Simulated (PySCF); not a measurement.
Gas-phase reaction: 3 SiH4 + 2 C3H8 + 2 (CH3)2Si = 5 ethylsilane

Computed with PySCF (xtb for GFN2) and rigid-rotor harmonic-oscillator thermochemistry at 1 bar. † marks an energy on the PBE0/def2-TZVP geometry and frequencies; other levels use their own. MP2 freezes the core. 6-31G* has spherical d functions here. All species are closed-shell singlets. B3LYP is the form with VWN-RPA correlation. No R ln 2 is added for the mirror-image form of (CH3)2Si. (CH3)2Si: computed as isolated molecules; such fragments, hydroxides, amides, oligomers or adducts are transient or little studied in the gas. MP2 isn't extrapolated to the basis-set limit; its ΔH°(298 K) is -372.5 kJ in def2-SVP and -375.2 kJ in def2-TZVPP. The harmonic model lacks anharmonicity and excited electronic states, which grow with temperature; levels with a mode under 35 cm⁻¹ are left out. Internal rotation in C3H8, (CH3)2Si, ethylsilane is treated as a harmonic vibration of one conformer, which makes the entropy rough.

| level | ΔE electronic, kJ | ΔH°(298 K), kJ | ΔS°(298 K), J/K | ΔG°(1000 K), kJ |
|---|---|---|---|---|
| B3LYP/6-31G* | -326 | -318 | -260 | -64 |
| GFN2-xTB | -319 | -321 | -268 | -64 |
| HF/def2-TZVP† | -340 | -332 | -254 | -83 |
| MP2/def2-TZVPP† | -383 | -375 | -254 | -127 |
| PBE/def2-TZVP† | -345 | -337 | -254 | -89 |
| PBE0/def2-TZVP | -370 | -361 | -254 | -113 |
| LDA/def2-TZVP† | -408 | -400 | -254 | -151 |
| ωB97X-V/def2-TZVP† | -387 | -379 | -254 | -130 |
ΔH° is lowest at LDA/def2-TZVP† and highest at B3LYP/6-31G*. No reference value is set beside these.
